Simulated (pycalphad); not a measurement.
An equivalent pycalphad script:

```python
from pycalphad import Database, equilibrium, calculate, variables as v
import numpy as np
db = Database('COST507.tdb')
comps = ['ZN', 'SN', 'VA']
phases = ['BCT_A5', 'HCP_ZN', 'LIQUID']
eq = equilibrium(db, comps, phases, {v.X('SN'): 0.2935, v.T: np.arange(900, 299, -25), v.P: 101325, v.N: 1}, output=['HM', 'SM'])
```

CALPHAD calculation (pycalphad, COST 507 light-alloy database (1999)), 1 atm. The database dates from 1999; later assessments differ in places, in temperatures and in the compounds included. Phase fractions are per mole of atoms.

Results at three of the temperatures:

```
T = 800.00 K, P = 101325 Pa, N = 1 mol of atoms
G = -48057 J/mol, H = 24559 J/mol, S = 90.77 J/(mol K)  (SER reference)
chemical potentials (J/mol): Zn -43413, Sn -59238
phase             fraction      x(Zn)      x(Sn)
LIQUID              1.0000     0.7065     0.2935
```

```
T = 525.00 K, P = 101325 Pa, N = 1 mol of atoms
G = -25566 J/mol, H = 9752 J/mol, S = 67.27 J/(mol K)  (SER reference)
chemical potentials (J/mol): Zn -23685, Sn -30093
phase             fraction      x(Zn)      x(Sn)
HCP_ZN              0.6146     0.9990   0.000951
LIQUID              0.3854     0.2400     0.7600
```

```
T = 350.00 K, P = 101325 Pa, N = 1 mol of atoms
G = -15665 J/mol, H = 1363 J/mol, S = 48.65 J/(mol K)  (SER reference)
chemical potentials (J/mol): Zn -14680, Sn -18036
phase             fraction      x(Zn)      x(Sn)
HCP_ZN              0.7058     1.0000   1.73e-05
BCT_A5              0.2942     0.0025     0.9975
```

Changes of the phase set, refined by bisection:

```csv
T (K),phases above,phases below
638.5,liquid,hcp (Zn) + liquid
471.7,hcp (Zn) + liquid,bct (Sn) + hcp (Zn)
```

HCP_ZN is hcp (Zn); BCT_A5 is bct (Sn).
